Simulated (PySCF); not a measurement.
Gas-phase reaction: 2 Al(OH)₃ → 2 AlH + 3 O₂ + 4 H

Computed with PySCF and rigid-rotor harmonic-oscillator thermochemistry at 1 bar. † marks an energy on the PBE0/def2-TZVP geometry and frequencies; other levels use their own. MP2 and CCSD(T) freeze the core. 6-31G* has spherical d functions here. Open shells (unrestricted): O₂ (multiplicity 3), H (multiplicity 2); the rest are closed-shell singlets. B3LYP is the form with VWN-RPA correlation. Al(OH)₃: computed as isolated molecules; such fragments, hydroxides, amides, oligomers or adducts are transient or little studied in the gas. MP2 isn't extrapolated to the basis-set limit. CCSD(T) isn't extrapolated to the basis-set limit.

```
level                ΔH°(298 K), kJ
-------------------  --------------
B3LYP/6-31G*                   2969
BLYP/def2-TZVP†                 [?]
CCSD(T)/def2-TZVPP†            3272
M06-2X/def2-TZVP†              3299
MP2/def2-SVP†                   [?]
PBE/def2-SVP                   2955
PBE/def2-TZVP†                 3060
PBE0/def2-SVP†                 3042
PBE0/def2-TZVP                  [?]
r2SCAN/def2-TZVP†               [?]
ωB97M-V/def2-TZVP†             3239
```

Question: Complete the blanks.

Answer: 
- BLYP/def2-TZVP†, ΔH°(298 K), kJ: 3057
- MP2/def2-SVP†, ΔH°(298 K), kJ: 3124
- PBE0/def2-TZVP, ΔH°(298 K), kJ: 3135
- r2SCAN/def2-TZVP†, ΔH°(298 K), kJ: 3201
